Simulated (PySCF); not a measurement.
C2H2BFO2, SMILES O=C1COB1F. Geometry: PBE-D3(BJ)/def2-SVP. The structure was generated by enumeration, and PubChem lists no compound with its InChIKey, so it may never have been made.

Method: PBE-D3(BJ)/def2-SVP (PySCF).

Harmonic wavenumbers (cm⁻¹): 164, 256, 285, 498, 602, 624, 687, 897, 906, 961, 1117, 1130, 1253, 1393, 1500, 1851, 2986, 3062. Rotational constants (GHz): 5.962, 3.322, 2.164; symmetry number 1.

Q: Work out the zero-point energy and the ideal-gas rigid-rotor harmonic-oscillator thermochemistry at 298.15 K and 1 atm.

A: ZPE = ½ Σ hcν = ½ × 20172 cm⁻¹ = 28.84 kcal/mol. H − E(el) = 32.72 kcal/mol. Entropy in cal/(mol K): translation 39.33, rotation 26.42, vibration 8.11, total 73.86. G − E(el) = 10.70 kcal/mol. Cp = 19.72 cal/(mol K).
